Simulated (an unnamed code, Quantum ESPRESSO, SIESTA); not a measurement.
**Code comparison for TaN (Fm-3m, 2 atoms in the cell)**

Relaxation of cell and atoms.

```xyz
2
Lattice="0.0000 2.1753 2.1753 2.1753 0.0000 2.1753 2.1753 2.1753 0.0000" Properties=species:S:1:pos:R:3 pbc="T T T"
Ta     2.1753     2.1753     2.1753
N      0.0000     0.0000     0.0000
```

Shared settings, as the unnamed code writes them: kpoints.mp_grid.grid = 13 13 13; scf.occupations.method = gaussian; scf.occupations.width = 0.0147 Ry. Potentials and cutoffs stand in the table.

```tsv
code	model	final volume (Å³/atom)	cutoff
Quantum ESPRESSO	PBE, PseudoDojo standard norm-conserving (PBE) pseudopotentials	10.76	85 Ry
SIESTA	GGA PBE, numerical atomic orbitals DZP, PseudoDojo PBE standard norm-conserving potentials (rewritten from UPF to PSML)	10.91	grid 400 Ry
unnamed code	PBE, default PAW files	10.77	30.9 Ry
```

On the unnamed code's run: spin-orbit coupling is off. Spin polarisation is off.

The spread over the programs that give each value: final volume within 0.15 Å³/atom.

SIESTA uses small atom-centred bases, whose incompleteness enters pressures, forces and empty levels differently from a plane-wave cutoff. The programs treat the finite-basis stress differently while the cell relaxes: the unnamed code adds an estimate of it.

The starting cell comes from a database of computed structures (which also holds hypothetical and non-ambient phases and stackings), without a prior relaxation at this level. Its lattice was rescaled by a random factor within 2.5 % of one.

Keys are those of the unnamed code.
